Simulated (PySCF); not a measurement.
Gas-phase reaction: AgH + 2 F = AgF + HF

Computed with PySCF (xtb for GFN2) and rigid-rotor harmonic-oscillator thermochemistry at 1 bar. † marks an energy on the PBE0/def2-TZVP geometry and frequencies; other levels use their own. MP2 and CCSD(T) freeze the core. Open shells (unrestricted): F (multiplicity 2, electronic degeneracy 6); the rest are closed-shell singlets. GFN2 has no spin-polarisation term. Spin-orbit splitting is ignored; it lowers the true energy and changes the entropy of F. B3LYP is the form with VWN-RPA correlation. Ag: scalar-relativistic def2 core potential, no spin-orbit coupling. MP2 isn't extrapolated to the basis-set limit; its ΔH°(298 K) is -645.0 kJ in def2-SVP and -698.1 kJ in def2-TZVPP. CCSD(T) isn't extrapolated to the basis-set limit; its ΔH°(298 K) is -596.2 kJ in def2-SVP and -644.2 kJ in def2-TZVPP. The harmonic model lacks anharmonicity and excited electronic states, which grow with temperature; levels with a mode under 35 cm⁻¹ are left out. Warning, large T1 diagnostic: AgF, AgH (CCSD(T)/def2-TZVPP†).

| level | ΔE electronic, kJ | ΔH°(298 K), kJ | ΔS°(298 K), J/K | ΔG°(1000 K), kJ |
|---|---|---|---|---|
| B3LYP/def2-TZVP† | -654 | -640 | -116 | -521 |
| CCSD(T)/def2-TZVPP† | -658 | -644 | -116 | -525 |
| GFN2-xTB | -542 | -529 | -114 | -411 |
| HF/def2-TZVP† | -445 | -431 | -116 | -311 |
| M06-2X/def2-TZVP† | -688 | -674 | -116 | -554 |
| MP2/def2-SVP† | -659 | -645 | -116 | -525 |
| MP2/def2-TZVPP† | -712 | -698 | -116 | -578 |
| PBE/def2-TZVP† | -691 | -677 | -116 | -558 |
| LDA/def2-TZVP† | -793 | -779 | -116 | -660 |
| ωB97M-V/def2-TZVP† | -674 | -660 | -116 | -541 |
ΔH° is lowest at LDA/def2-TZVP† and highest at HF/def2-TZVP†. No reference value is set beside these.
